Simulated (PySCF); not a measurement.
Gas-phase reaction: 2 HCOOH → CH₃CHO (ethanal) + 3 O

Energies from PySCF, thermal terms from the rigid-rotor harmonic-oscillator model, ideal gas at 1 bar. 'Table' is the NASA 1993 thermochemical table (part measured, part estimated). † marks an energy on the PBE0/def2-TZVP geometry and frequencies; other levels use their own. MP2 and CCSD(T) freeze the core. 6-31G* has spherical d functions here. Open shells (unrestricted): O (multiplicity 3); the rest are closed-shell singlets. Spin-orbit splitting is ignored; it lowers the true energy and changes the entropy of O. MP2 isn't extrapolated to the basis-set limit. CCSD(T) isn't extrapolated to the basis-set limit.

```csv
level,"ΔH°(298 K), kJ"
table,1338.5
CCSD(T)/def2-SVP†,___
HF/6-31G*,___
MP2/def2-TZVPP†,1386.6
PBE0/def2-SVP†,___
ωB97X-V/def2-TZVP†,1330.6
```

### Question
Fill in the missing entries.

### Answer

- CCSD(T)/def2-SVP†, ΔH°(298 K), kJ: 1227.3
- HF/6-31G*, ΔH°(298 K), kJ: 646.4
- PBE0/def2-SVP†, ΔH°(298 K), kJ: 1341.8
